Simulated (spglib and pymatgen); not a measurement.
# SnP3: one structure

Space group R-3m, hexagonal axes (No. 166); a = b = 7.379 Å, c = 10.833 Å, α = β = 90.00°, γ = 120.00°

```
atom  site  symmetry       x       y       z
----  ----  --------  ------  ------  ------
Sn      6c        3m  0.0000  0.0000  0.2540
P      18h        .m  0.1534  0.3067  0.0475
```

Task: Which reflections appear in the electron diffraction pattern down [110]?

Result: one of each Friedel pair, out to 0.72 1/Å (kinematic intensities, thin crystal, no double diffraction; above 0.5 % of the strongest):

| hkl | g (1/Å) | d (Å) | I (%) |
|---|---|---|---|
| 1 -1 -1 | 0.182 | 5.504 | 2.6 |
| 1 -1 2 | 0.242 | 4.132 | 6.7 |
| 003 | 0.277 | 3.611 | 29 |
| 2 -2 1 | 0.326 | 3.064 | 2.7 |
| 2 -2 -2 | 0.363 | 2.752 | 100 |
| 1 -1 -4 | 0.401 | 2.494 | 11 |
| 3 -3 0 | 0.469 | 2.130 | 3.3 |
| 2 -2 4 | 0.484 | 2.066 | 40 |
| 1 -1 5 | 0.487 | 2.052 | 0.6 |
| 3 -3 -3 | 0.545 | 1.835 | 2.9 |
| 006 | 0.554 | 1.806 | 15 |
| 2 -2 -5 | 0.558 | 1.793 | 15 |
| 4 -4 -1 | 0.633 | 1.580 | 0.6 |
| 4 -4 2 | 0.653 | 1.532 | 27 |
| 2 -2 7 | 0.718 | 1.393 | 9.6 |

Coordinates from mp-7541 of the Materials Project (computed, not measured). (spglib and pymatgen; tolerance 0.01 Å.)
